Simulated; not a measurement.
**How well the gap of Rb2HfI3Cl3 (vacancy-ordered double perovskite-derived) (R3m) can be computed**

Aim: a best estimate of the quasiparticle gap of Rb2HfI3Cl3 (vacancy-ordered double perovskite-derived) (R3m), with each correction and its cost laid out.

Main program and level: unnamed code; density functionals, hybrids, G0W0, plane waves, PAW.

## 1. The structure

Symmetry: R3m, No. 160, trigonal system. The conventional cell has a = 8.153 Å, b = 8.153 Å, c = 19.971 Å, α = 90.00°, β = 90.00°, γ = 120.00°. Nearest to Rb lie 6 Cl at 4.08 Å and 6 I at 4.08 Å. Nearest to Rb lie 6 I at 4.08 Å and 6 Cl at 4.08 Å. Nearest to Hf lie 3 I at 2.72 Å and 3 Cl at 2.72 Å. Nearest to Cl lie 1 Hf at 2.72 Å and 4 Rb at 4.08 Å. Nearest to I lie 1 Hf at 2.72 Å and 4 Rb at 4.08 Å. It derives from Rb2HfCl6. Farther neighbours and most contacts between anions are not listed.

As a file:

```cif
data_structure
_symmetry_space_group_name_H-M 'P 1'
_symmetry_Int_Tables_number 1
_cell_length_a 8.1531
_cell_length_b 8.1531
_cell_length_c 8.1531
_cell_angle_alpha 60.000
_cell_angle_beta 60.000
_cell_angle_gamma 60.000
_cell_volume 383.22
loop_
_atom_site_label
_atom_site_type_symbol
_atom_site_fract_x
_atom_site_fract_y
_atom_site_fract_z
_atom_site_occupancy
Rb1 Rb 0.25000 0.25000 0.25000 1
Rb2 Rb 0.75000 0.75000 0.75000 1
Hf3 Hf 0.00000 0.00000 0.00000 1
Cl4 Cl 0.23585 0.76415 0.23585 1
Cl5 Cl 0.23585 0.23585 0.76415 1
I6 I 0.76415 0.76415 0.23585 1
I7 I 0.76415 0.23585 0.76415 1
Cl8 Cl 0.76415 0.23585 0.23585 1
I9 I 0.23585 0.76415 0.76415 1
```

The start is a generated structure, not a measured one. Spin-orbit coupling is left out unless a step names it.

## 2. Relaxing the structure

A relaxation at this level of theory: leftover forces would pass straight into the levels.

This step: DFT, PBEsol-D3(BJ), plane waves, PAW; PAW set soft_1.

input.yaml reads:

```yaml
crystal:
  lattice:
    - [4.0765399477, 2.3535914362, 6.6569618587]
    - [-4.0765399477, 2.3535914362, 6.6569618587]
    - [0.0, -4.7071828724, 6.6569618587]
  atoms:
    - { symbol: Rb, position: [0.25, 0.25, 0.25] }
    - { symbol: Rb, position: [0.75, 0.75, 0.75] }
    - { symbol: Hf, position: [1.0, 0.0, 0.0] }
    - { symbol: Cl, position: [0.2358490566, 0.7641509434, 0.2358490566] }
    - { symbol: Cl, position: [0.2358490566, 0.2358490566, 0.7641509434] }
    - { symbol: I, position: [0.7641509434, 0.7641509434, 0.2358490566] }
    - { symbol: I, position: [0.7641509434, 0.2358490566, 0.7641509434] }
    - { symbol: Cl, position: [0.7641509434, 0.2358490566, 0.2358490566] }
    - { symbol: I, position: [0.2358490566, 0.7641509434, 0.7641509434] }
kpoints:
  mp_grid: { grid: [4, 4, 4] }
hamiltonian:
  xc: pbesol
  dispersion: d3bj
  pseudopotentials: { kind: paw, paw: { folder: soft_1 }, xc_functional: pbe }
scf:
  occupations: { method: fermi_dirac, width: 0.02 }
relax:
  f_tol: 0.01
  max_steps: 100
  cell: {}
```

Launch:

```bash
$ dft run input.yaml --threads 3 --pin off --max-ram 92160MiB --backend cuda --events-out ev --progress --plain --runs-dir out --devices 1 --max-vram 13GiB
```

Numbers of over 12 decimals in the logs are rounded to 6 here.

The log of the run:

```text
GPUs: using 1 of 1 available (devices: 1).
Engine: dft, x86_64-unknown-linux-gnu
Pseudopotentials: kind: paw
Pseudopotential: Rb, paw, valence charge 9, recommended cutoff 420 eV (normal), soft_1/Rb.paw
Pseudopotential: Hf, paw, valence charge 26, recommended cutoff 420 eV (normal), soft_1/Hf.paw
Pseudopotential: Cl, paw, valence charge 7, recommended cutoff 420 eV (normal), soft_1/Cl.paw
Pseudopotential: I, paw, valence charge 17, recommended cutoff 420 eV (normal), soft_1/I.paw
Functional definition: PBEsol
  exchange = pbesol_x
  correlation = pbesol_c
device memory: the entry about to start is reckoned to put 5.0 GiB on a device that reports 42.8 GiB free (of which the cap on the GPU budget leaves the run 13.0 GiB)
GPU FFT provider: cuFFT
GPU libraries: cuBLAS 13.8.2, cuFFT 12.4.0, cuSOLVER 12.3.4
Crystal: 9 atoms, lattice volume = 383.222 Å³
Basis set: ecut = 420 eV, 7583 PW (Γ), exchange–correlation on 120×120×120 points (8 copies of the dense FFT grid, shifted against one another)
Bands: 70, of which v1, the nominal top of the filled ones, is band 58 counted from 1 (57 counted from 0)
Symmetry: 6 space group operations
Space group: R3m (ITA 160), of the structure as read, at distance tolerance 7.3e-5 Å
k-points: 13 of 64 (time reversal used)
Non-local potential: Rb, projectors of the file, l = 0: 3, l = 1: 2, l = 2: 2
Non-local potential: Hf, projectors of the file, l = 0: 3, l = 1: 2, l = 2: 2, l = 3: 3
Non-local potential: Cl, projectors of the file, l = 0: 2, l = 1: 2, l = 2: 1
Non-local potential: I, projectors of the file, l = 0: 2, l = 1: 2, l = 2: 2, l = 3: 1
PAW form: soft (Blöchl's): semilocal exchange-correlation on the pseudo side does not see the compensation charge
PAW frozen core: Rb, regenerated for the run's functional, and the local potential with it (the file was generated under x = pbe(κ = 0.804, μ = 0.219515), c = pbe(β = 0.066725))
PAW frozen core: Hf, regenerated for the run's functional, and the local potential with it (the file was generated under x = pbe(κ = 0.804, μ = 0.219515), c = pbe(β = 0.066725))
PAW frozen core: Cl, regenerated for the run's functional, and the local potential with it (the file was generated under x = pbe(κ = 0.804, μ = 0.219515), c = pbe(β = 0.066725))
PAW frozen core: I, regenerated for the run's functional, and the local potential with it (the file was generated under x = pbe(κ = 0.804, μ = 0.219515), c = pbe(β = 0.066725))
PAW one-centre angular grid: Rb, 110 points (default); XC on 64 Gauss nodes
PAW one-centre angular grid: Hf, 590 points (default); XC on 64 Gauss nodes
PAW one-centre angular grid: Cl, 110 points (default); XC on 64 Gauss nodes
PAW one-centre angular grid: I, 590 points (default); XC on 64 Gauss nodes
[...]
SCF converged after 7 iterations
Free energy (F): -47528.623633 eV
Harris-Foulkes:  -47528.623633 eV  (|F-HF|=7.28e-12)
Internal energy: -47528.623633 eV  (E = F + TS)
E sigma→0 (E₀):  -47528.623633 eV
Fermi energy:    6.293210 eV
--- Per-component energies (eV) ---
  E_band       = -1661.858318
  E_kinetic    = 1705.534097
  E_local      = -19292.913737  (includes V_loc(G=0)·N_el)
  E_nonlocal   = 896.745591
  E_hartree    = 8684.089164
  E_xc         = -1151.276850
  E_vxc        = -1193.096464  (∫ρ·V_xc dr)
  E_paw        = -28762.755800  (= ΣΔE_a)
  E_vpaw       = -1146.299118  (= ΣTr[D̂ρ^β])
  E_aug_tail   = -0.007082  (compensation charges beyond the density's cutoff)
  E_ewald      = -9608.790171
  E_disp       = -2.218948  (pairwise vdW)
  E_core_change = 2.970103  (= ΣΔE_core)
  E_smearing   = -0.000000  (= −TS)
  E_closure    = -0.000000  (closes the sum)
  Σ components = -47528.623633   (vs F -47528.623633, Δ=0.00e0)
--- Forces (eV/Å), atoms counted from 1 ---
  atom   1  Rb     0.00000000     0.00000000     0.00024974
  atom   2  Rb     0.00000000    -0.00000000    -0.00056530
  atom   3  Hf     0.00000000     0.00000000     0.00128712
  atom   4  Cl     0.00048978    -0.00028277     0.00008642
  atom   5  Cl     0.00000000     0.00056554     0.00008642
  atom   6  I      0.00000000    -0.00023695    -0.00041027
  atom   7  I     -0.00020520     0.00011847    -0.00041027
  atom   8  Cl    -0.00048978    -0.00028277     0.00008642
  atom   9  I      0.00020520     0.00011847    -0.00041027
  max |Σ_I F_I| component: 2.96e-8 eV/Å
--- Stress (GPa, compression-positive) ---
       -0.000441       0.000000       0.000000
        0.000000      -0.000441      -0.000000
        0.000000       0.000000      -0.005010
  P = ⅓ Tr σ = -0.0020 GPa (-0.020 kbar)
--- Band table (eV; the first three rows and the last of 13) ---
  k-point 0: bands = [... 54 lower, 4.2791, 5.0801, 5.2056, 5.2056, 7.4049, 7.4049, 7.4114, 8.8500, ... 8 higher]
  k-point 1: bands = [... 54 lower, 4.2523, 4.5968, 4.7075, 5.0927, 7.5321, 7.5905, 7.6006, 9.3729, ... 8 higher]
  k-point 2: bands = [... 54 lower, 4.1838, 4.2840, 4.2846, 5.0045, 7.6162, 7.7271, 7.7363, 10.0291, ... 8 higher]
  k-point 12: bands = [... 54 lower, 3.6146, 4.9075, 5.0079, 5.0079, 7.5651, 7.7765, 7.7765, 9.9643, ... 8 higher]
--- Relaxed structure (10 steps of the walk, 10 accepted, 1 SCFs on fresh bases) ---
  F+E_penalty+E_count = -47528.62363268 eV   max|allowed force component| = 1.287e-3 eV/Å   (the final SCF, on the basis selected at the relaxed cell)
  cell:  # Å, volume = 301.8473 Å³
    - [3.825568, 2.208693, 5.953945]
    - [-3.825568, 2.208693, 5.953945]
    - [-8.2367624641721e-17, -4.417385, 5.953945]
  atoms:
    - { symbol: Rb, position: [0.258393, 0.258393, 0.258393] }
    - { symbol: Rb, position: [0.748513, 0.748513, 0.748513] }
    - { symbol: Hf, position: [1.009413, 0.00941267, 0.00941267] }
    - { symbol: Cl, position: [0.235123, 0.775940, 0.235123] }
    - { symbol: Cl, position: [0.235123, 0.235123, 0.775940] }
    - { symbol: I, position: [0.743235, 0.743235, 0.251026] }
    - { symbol: I, position: [0.743235, 0.251026, 0.743235] }
    - { symbol: Cl, position: [0.775940, 0.235123, 0.235123] }
    - { symbol: I, position: [0.251026, 0.743235, 0.743235] }
```

Run time: 30 s. Hardware: 1 × NVIDIA H100 80GB HBM3 (shared by 6 runs) with 3 threads of AMD EPYC 7R13 (Zen 3), shared host; peak memory 1.1 GiB.

Relaxation path:

```csv
step,energy less that of the first step (eV),largest force component (eV/Å),pressure (GPa),volume (Å³)
1,0.0000,3.1451,-2.61,383.22
2,-1.0818,1.8180,-2.01,354.00
3,-1.3609,1.0745,1.09,316.95
4,-1.5807,0.1141,-0.27,304.71
5,-1.5851,0.0815,-0.06,302.72
6,-1.5859,0.0363,0.01,302.06
7,-1.5861,0.0096,0.01,301.96
8,-1.5862,0.0101,0.00,302.04
9,-1.5863,0.0025,0.00,301.91
10,-1.5863,0.0008,0.00,301.85
11*,-1.5818,0.0013,0.00,301.85
```

Relaxation steps marked * repeat the geometry before them on a plane-wave basis chosen anew for their cell, so energy and pressure can jump there.

Forces are held to the 6 operations that the run works with; a distortion that breaks them can't arise in this run.

```csv
"conventional cell, symmetrised",before,after,change
a (Å),8.153,7.651,-6.2 %
b (Å),8.153,7.651,-6.2 %
c (Å),19.971,17.862,-10.6 %
volume (Å³/atom),42.58,33.54,-21.2 %
```

The atoms that moved most (Å, as changes of fractional coordinates times the final cell):

```csv
atom,dx,dy,dz,length
I6,0.000,-0.159,-0.159,0.225
I7,-0.138,0.080,-0.159,0.225
I9,0.138,0.080,-0.159,0.225
Hf3,0.000,0.000,0.168,0.168
Rb1,0.000,0.000,0.150,0.150
Cl4,-0.048,0.028,0.062,0.083
Cl5,0.000,-0.055,0.062,0.083
Cl8,0.048,0.028,0.062,0.083
```

Final coordinates:

```cif
data_structure
_symmetry_space_group_name_H-M 'P 1'
_symmetry_Int_Tables_number 1
_cell_length_a 7.4137
_cell_length_b 7.4137
_cell_length_c 7.4137
_cell_angle_alpha 62.131
_cell_angle_beta 62.131
_cell_angle_gamma 62.131
_cell_volume 301.85
loop_
_atom_site_label
_atom_site_type_symbol
_atom_site_fract_x
_atom_site_fract_y
_atom_site_fract_z
_atom_site_occupancy
Rb1 Rb 0.25839 0.25839 0.25839 1
Rb2 Rb 0.74851 0.74851 0.74851 1
Hf3 Hf 0.00941 0.00941 0.00941 1
Cl4 Cl 0.23512 0.77594 0.23512 1
Cl5 Cl 0.23512 0.23512 0.77594 1
I6 I 0.74323 0.74323 0.25103 1
I7 I 0.74323 0.25103 0.74323 1
Cl8 Cl 0.77594 0.23512 0.23512 1
I9 I 0.25103 0.74323 0.74323 1
```

## 3. PBEsol bands

The cheap functional maps the bands first; the places of the edges decide which points the dearer methods must see.

This step: DFT, PBEsol, plane waves, PAW; PAW set soft_1.

input.yaml reads:

```yaml
crystal:
  lattice:
    - [3.8255677327, 2.2086925603, 5.9539453586]
    - [-3.8255677327, 2.2086925603, 5.9539453586]
    - [0.0, -4.4173851206, 5.9539453586]
  atoms:
    - { symbol: Rb, position: [0.2583926389, 0.2583926389, 0.2583926389] }
    - { symbol: Rb, position: [0.748512839, 0.748512839, 0.748512839] }
    - { symbol: Hf, position: [1.0094126719, 0.0094126719, 0.0094126719] }
    - { symbol: Cl, position: [0.2351233684, 0.7759403472, 0.2351233684] }
    - { symbol: Cl, position: [0.2351233684, 0.2351233684, 0.7759403472] }
    - { symbol: I, position: [0.743234569, 0.743234569, 0.2510256282] }
    - { symbol: I, position: [0.743234569, 0.2510256282, 0.743234569] }
    - { symbol: Cl, position: [0.7759403472, 0.2351233684, 0.2351233684] }
    - { symbol: I, position: [0.2510256282, 0.743234569, 0.743234569] }
kpoints:
  mp_grid: { grid: [4, 4, 4] }
  band_path:
    path:
      - [[0.0, 0.0, 0.0], [-0.5, -0.5, -0.5], [-0.75, -0.5, -0.25]]
      - [[-0.5, -0.25, 0.25], [-0.5, 0.0, 0.0], [0.0, 0.0, 0.0], [-0.375, 0.0, 0.375]]
      - [[-0.625, -0.375, 0.0], [-0.5, -0.5, 0.0], [0.0, 0.0, 0.0]]
    npoints: 10
hamiltonian:
  xc: pbesol
  pseudopotentials: { kind: paw, paw: { folder: soft_1 }, xc_functional: pbe }
scf:
  occupations: { method: fermi_dirac, width: 0.02 }
  n_extra_bands: 7
output:
  eigenvalues: true
  forces: true
  stress: true
  write_density: true
  write_potential: true
  elf: true
  volumetric_format: npy
```

The log of the run:

```text
[...]
GPUs: using 1 of 1 available (devices: 1).
[...]
GPU FFT provider: cuFFT
GPU libraries: cuBLAS 13.8.2, cuFFT 12.4.0, cuSOLVER 12.3.4
Crystal: 9 atoms, lattice volume = 301.847 Å³
Basis set: ecut = 420 eV, 5893 PW (Γ), exchange–correlation on 100×100×100 points (8 copies of the dense FFT grid, shifted against one another)
Bands: 65, of which v1, the nominal top of the filled ones, is band 58 counted from 1 (57 counted from 0)
Symmetry: 6 space group operations
[...]
k-points: 13 of 64 (time reversal used)
[...]
GPU buffer pool allocated for 125000 grid points (all kernels)
[...]
SCF iter   1: F=—  HF=-47543.025376 eV  |F-HF|=—  |Δ(HF+E_count)|=         —  Δρ=1.19e-1  dr2=1.48e2  ethr=3.10e-3  ⟨swp⟩=8.8  Hψ=3686  notcnv=0
[...]
SCF iter  12: F=-47526.404685 eV  HF=-47526.404685 eV  |F-HF|=3.68e-9  |Δ(HF+E_count)|=   5.43e-8  Δρ=1.75e-6  dr2=2.04e-8  ethr=8.62e-11  ⟨swp⟩=21.9  Hψ=7986  notcnv=0
SCF 1 converged in 12 iterations: F = -47526.404685 eV  dr2 = 2.04e-8
[...]
NSCF: frozen V_eff on 73 k-points
SCF converged after 12 iterations
Free energy (F): -47526.404685 eV
[...]
Internal energy: -47526.404685 eV  (E = F + TS)
E sigma→0 (E₀):  -47526.404685 eV
Fermi energy:    6.293169 eV
[...]
--- Forces (eV/Å), atoms counted from 1 ---
  atom   1  Rb     0.00000000    -0.00000000    -0.00321780
  atom   2  Rb     0.00000000     0.00000000    -0.00050528
  atom   3  Hf     0.00000000    -0.00000000    -0.00320473
  atom   4  Cl    -0.00447570     0.00258405    -0.00332903
  atom   5  Cl     0.00000000    -0.00516809    -0.00332903
  atom   6  I     -0.00000000     0.00669839     0.00563054
  atom   7  I      0.00580097    -0.00334919     0.00563054
  atom   8  Cl     0.00447570     0.00258405    -0.00332903
  atom   9  I     -0.00580097    -0.00334919     0.00563054
  max |Σ_I F_I| component: 2.33e-5 eV/Å
--- Stress (GPa, compression-positive) ---
        1.222097      -0.000000       0.000000
       -0.000000       1.222097      -0.000000
        0.000000      -0.000000       1.237650
  P = ⅓ Tr σ = 1.2273 GPa (12.273 kbar)
--- Band table (eV; the first three rows and the last of 13) ---
  k-point 0: bands = [... 54 lower, 4.2791, 5.0801, 5.2056, 5.2056, 7.4049, 7.4049, 7.4114, 8.8499, ... 3 higher]
  k-point 1: bands = [... 54 lower, 4.2522, 4.5968, 4.7075, 5.0927, 7.5321, 7.5904, 7.6005, 9.3728, ... 3 higher]
  k-point 2: bands = [... 54 lower, 4.1838, 4.2840, 4.2846, 5.0045, 7.6161, 7.7271, 7.7363, 10.0291, ... 3 higher]
  k-point 12: bands = [... 54 lower, 3.6146, 4.9075, 5.0078, 5.0078, 7.5651, 7.7764, 7.7764, 9.9643, ... 3 higher]
```

Run time: 7.8 s. Hardware: 1 × NVIDIA H100 80GB HBM3 (shared by 6 runs) with 3 threads; peak memory 1.1 GiB; 13 s of CPU time.

Reading the cycles: dr2 is the Hartree energy of the density residual (eV), the measure of convergence; HF is the Harris–Foulkes estimate of the energy, which meets the free energy F at convergence.

Numbers from this step:

| Property | Result |
| --- | --- |
| pressure | 1.227 GPa |
| filled bands | 58 |
| gap | 2.199 eV |
| valence top at | Γ |
| conduction bottom at | Γ |
| least direct gap | 2.199 eV |

The gap is direct, at Γ.

Electronic bands along the path, in eV, zero at the top of the highest nominally filled band:

```csv
point,band 55,band 56,band 57,band 58,band 59,band 60,band 61,band 62
Γ,-0.93,-0.13,0.00,0.00,2.20,2.20,2.21,3.64
halfway,-1.30,-0.21,-0.11,-0.11,2.30,2.41,2.41,4.18
T,-1.59,-0.30,-0.20,-0.20,2.36,2.57,2.57,4.76
halfway,-1.52,-0.75,-0.42,-0.31,2.48,2.57,2.74,4.59
H2,-1.50,-1.34,-0.69,-0.59,2.55,2.57,2.89,4.34
jump to H0,-1.50,-1.34,-0.69,-0.59,2.55,2.57,2.89,4.34
halfway,-1.09,-0.92,-0.89,-0.68,2.50,2.54,2.72,4.56
L,-1.02,-0.92,-0.92,-0.20,2.41,2.52,2.53,4.82
halfway,-0.95,-0.61,-0.50,-0.11,2.33,2.38,2.39,4.17
Γ,-0.93,-0.13,0.00,0.00,2.20,2.20,2.21,3.64
halfway,-1.01,-0.87,-0.54,-0.30,2.41,2.45,2.46,4.37
S0,-1.29,-1.08,-1.01,-0.53,2.38,2.78,2.80,4.28
jump to S2,-1.29,-1.08,-1.01,-0.53,2.38,2.78,2.80,4.28
halfway,-1.43,-1.27,-1.14,-0.25,2.27,2.85,2.87,4.10
F,-1.42,-1.41,-1.17,-0.13,2.22,2.88,2.90,4.03
halfway,-1.09,-0.66,-0.65,-0.08,2.21,2.57,2.57,4.30
Γ,-0.93,-0.13,0.00,0.00,2.20,2.20,2.21,3.64
```

ELF in the ac plane of the cell as run, not the conventional one, at fractional y = 0.235, with atoms of Rb and Cl and I within 0.2 Å of it. It is the smooth field of the valence electrons, not physical close to the nuclei.

Values, 11 rows by 16 columns, each cell a mean:
```
0.23 0.60 0.76 0.75 0.57 0.21 0.03 0.14 0.57 0.74 0.72 0.64 0.52 0.28 0.09 0.06
0.32 0.76 0.81 0.70 0.82 0.76 0.28 0.11 0.64 0.75 0.55 0.42 0.51 0.66 0.46 0.14
0.18 0.58 0.81 0.50 0.52 0.85 0.70 0.16 0.32 0.72 0.52 0.29 0.32 0.39 0.66 0.46
0.25 0.17 0.57 0.82 0.85 0.87 0.80 0.35 0.07 0.46 0.71 0.53 0.37 0.40 0.64 0.69
0.30 0.04 0.07 0.29 0.54 0.67 0.59 0.25 0.02 0.06 0.31 0.58 0.69 0.73 0.77 0.71
0.07 0.08 0.23 0.23 0.11 0.07 0.07 0.02 0.03 0.12 0.17 0.14 0.17 0.32 0.43 0.31
0.06 0.47 0.80 0.83 0.77 0.53 0.14 0.01 0.19 0.59 0.76 0.76 0.63 0.37 0.12 0.03
0.05 0.50 0.85 0.63 0.43 0.79 0.69 0.15 0.14 0.68 0.87 0.81 0.72 0.84 0.70 0.25
0.14 0.13 0.66 0.79 0.51 0.69 0.85 0.48 0.04 0.34 0.78 0.79 0.42 0.62 0.85 0.68
0.24 0.03 0.09 0.44 0.71 0.80 0.75 0.39 0.03 0.04 0.28 0.63 0.79 0.81 0.82 0.68
0.11 0.13 0.19 0.12 0.08 0.16 0.15 0.06 0.10 0.24 0.23 0.18 0.28 0.42 0.43 0.28
```
Columns run along a (7.4 Å), rows up along c (7.4 Å). Atoms in or near the plane, at fractional coordinates: Rb at (0.26, 0.26), Cl at (0.24, 0.78), I at (0.74, 0.74), Cl at (0.78, 0.24).

Electrostatic potential energy in the ac plane of the cell as run, not the conventional one, at fractional y = 0.235, with atoms of Rb and Cl and I within 0.2 Å of it. With pseudopotentials it is smooth inside the atoms' cores, unlike the true potential.

Ten even steps from '_' (-37 eV) to '@' (10 eV), each cell a mean:
```
@@@@@@@@@@@@@@@@@@@@@@@@@@@@@@@@@@@@%%%%%%
%%%%%%####%%@@@@@@@@@@@@%%##**##%%@@%%%%%%
%%%%**::::==##@@@@@@@@@@##--..::==##%%%%%%
@@%%**..____--%%@@@@@@@@**..::--..--##@@@@
@@@@##::______++@@@@@@@@##::--%%**..==%%@@
@@@@@@**..____--%%@@@@@@%%==..**%%--::##@@
@@@@@@@@**--::++%%@@@@@@@@%%--..--::..**@@
@@@@@@@@@@%%##%%@@@@@@@@@@@@%%==::..--##@@
@@@@@@@@@@@@@@@@@@@@@@@@@@@@@@%%##**##%%@@
@@@@@@@@@@@@@@@@@@@@@@@@@@@@@@@@@@@@@@@@@@
@@@@@@@@@@@@@@@@@@@@@@@@@@@@@@@@@@@@@@@@@@
@@@@%%%%##%%%%@@@@@@@@@@@@@@@@@@@@@@@@@@@@
@@%%##**==++##%%@@@@@@@@@@@@%%%%@@@@@@@@@@
@@%%##--____::**%%@@@@@@@@%%++--++%%@@@@@@
@@@@##::______::##%%@@@@@@##::____--##@@@@
@@@@%%++________++%%@@@@@@%%--______==%%@@
@@@@@@##==______==##@@@@@@@@**..____::##@@
@@@@@@%%##++::--**%%@@@@@@@@@@**::..::##@@
@@@@@@@@@@%%######%%@@@@@@@@@@@@##****%%@@
@@@@@@@@@@@@@@%%%%@@@@@@@@@@@@@@@@%%%%%%@@
@@@@@@@@@@@@@@@@@@@@@@@@@@@@@@@@@@@@%%%%@@
```
Columns run along a (7.4 Å; values clipped at the 3rd and 97th percentile), rows up along c (7.4 Å). Atoms in or near the plane, at fractional coordinates: Rb at (0.26, 0.26), Cl at (0.24, 0.78), I at (0.74, 0.74), Cl at (0.78, 0.24).

(Continued in part 2 of 2.)

[Paths, hosts, dates, memory and timing lines, banners, echoed tables and standing remarks are left out of the program output.]

[Logs are printed without paths, hosts, clocks, repeated set-up lines and the standing remarks that a program may print on its own settings, such as how far it seeks lower states.]

[Runs of the session that timed out or met a known fault of the program may be left out.]

[Cells called generated may have been cut or substituted from an entry of the Crystallography Open Database or the Materials Project.]

[Hosts, paths, dates, database ids (printed as entryN), source tags and the programs' standing remarks are cut or masked in the printed files.]
